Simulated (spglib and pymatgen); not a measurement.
## Ta$_{5}$Ga$_{3}$B: a form to analyse

The cell below is in an arbitrary setting: basis, origin, orientation and order of atoms are not standard.

```yaml
crystal:
  lattice:
    - [-7.73785, 0.00000, 0.00000]
    - [-11.60678, 6.70117, 0.00000]
    - [-11.60678, 6.70117, -5.30888]
  atoms:
    - { symbol: B, position: [0.75425, 0.91440, 0.61870] }
    - { symbol: B, position: [0.75425, 0.41440, 0.11870] }
    - { symbol: Ga, position: [0.35254, 0.06611, 0.86870] }
    - { symbol: Ga, position: [0.35254, 0.66440, 0.86870] }
    - { symbol: Ga, position: [0.15596, 0.16440, 0.36870] }
    - { symbol: Ga, position: [0.95083, 0.56611, 0.36870] }
    - { symbol: Ga, position: [0.15596, 0.76269, 0.36870] }
    - { symbol: Ga, position: [0.55767, 0.26269, 0.86870] }
    - { symbol: Ta, position: [0.24045, 0.92130, 0.36870] }
    - { symbol: Ta, position: [0.75425, 0.74773, 0.11870] }
    - { symbol: Ta, position: [0.51115, 0.16440, 0.36870] }
    - { symbol: Ta, position: [0.26805, 0.90750, 0.86870] }
    - { symbol: Ta, position: [0.51115, 0.40750, 0.36870] }
    - { symbol: Ta, position: [0.75425, 0.24773, 0.61870] }
    - { symbol: Ta, position: [0.99735, 0.42130, 0.86870] }
    - { symbol: Ta, position: [0.75425, 0.08107, 0.11870] }
    - { symbol: Ta, position: [0.99735, 0.66440, 0.86870] }
    - { symbol: Ta, position: [0.75425, 0.58107, 0.61870] }
```

Q: Reduce this cell to its standard setting and name the space group.

A: Hexagonal, point group 6/mmm, Pearson symbol hP18; the primitive cell holds 18 atoms. Sites, in one of the equivalent choices of origin:

Space group P6₃/mcm (No. 193); a = 7.7379 Å, b = 7.7379 Å, c = 5.3089 Å, α = 90.00°, β = 90.00°, γ = 120.00°

```json
[
 {"atom": "Ta", "site": "6g", "symmetry": "m2m", "x": "0.2431", "y": "0.2431", "z": "0.7500"},
 {"atom": "Ta", "site": "4d", "symmetry": "3.2", "x": "0.3333", "y": "0.6667", "z": "0.0000"},
 {"atom": "Ga", "site": "6g", "symmetry": "m2m", "x": "0.4017", "y": "0.4017", "z": "0.2500"},
 {"atom": "B", "site": "2b", "symmetry": "-3.m", "x": "0.0000", "y": "0.0000", "z": "0.0000"}
]
```

The structure is the DFT-relaxed one (GGA, GGA+U or r2SCAN) of Materials Project entry mp-1208348. By spglib and pymatgen, symprec 0.01 Å.
